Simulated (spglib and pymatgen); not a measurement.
Sr(BiPd)$_{2}$: monoclinic, a = 4.9262 Å, b = 4.8169 Å, c = 10.8069 Å, α = 90.00°, β = 91.77°, γ = 90.00°.

Q: Compute d for (213) and (3 -2 3) and their interplanar angle.

A: d(213) = 1.850 Å, d(3 -2 3) = 1.259 Å, angle between normals 54.9°; both lie in the zone [9 3 -7].

Q: Compute d for (233) and (2 -1 0) and their interplanar angle.

A: d(233) = 1.253 Å, d(2 -1 0) = 2.192 Å, angle between normals 83.8°; both lie in the zone [3 6 -8].

Q: Give the spacings of the planes (3 -1 -1) and (1 -1 2) and the angle between them.

A: d(3 -1 -1) = 1.544 Å, d(1 -1 2) = 2.875 Å, angle between normals 47.3°; both lie in the zone [-3 -7 -2].

Coordinates from mp-567114 of the Materials Project (computed, not measured). By spglib and pymatgen, symprec 0.01 Å.
